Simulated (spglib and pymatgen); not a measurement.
**Tb(CoB)2 structure problem**

This cell was written in a non-standard basis with a shifted origin.

```yaml
crystal:
  lattice:
    - [3.53783, 0.00000, 0.00000]
    - [0.00000, 3.53783, 0.00000]
    - [-1.76892, 1.76892, 4.71733]
  atoms:
    - { symbol: B, position: [0.76329, 0.82667, 0.81024] }
    - { symbol: B, position: [0.45257, 0.13739, 0.18880] }
    - { symbol: Co, position: [0.85793, 0.23203, 0.99952] }
    - { symbol: Co, position: [0.35793, 0.73203, 0.99952] }
    - { symbol: Tb, position: [0.10793, 0.48203, 0.49952] }
```

Question: Determine the space group and list the independent atoms.

Answer: Tetragonal, point group 4/mmm, Pearson symbol tI10; the primitive cell holds 5 atoms. Sites, in one of the equivalent choices of origin:

Space group I4/mmm (No. 139); a = b = 3.538 Å, c = 9.435 Å, α = β = γ = 90.00°

| atom | site | symmetry | x | y | z |
|---|---|---|---|---|---|
| Tb | 2a | 4/mmm | 0.0000 | 0.0000 | 0.0000 |
| Co | 4d | -4m2 | 0.0000 | 0.5000 | 0.2500 |
| B | 4e | 4mm | 0.0000 | 0.0000 | 0.3446 |

Structure: Materials Project mp-3893, relaxed with DFT. Analysis: spglib and pymatgen, 0.01 Å.
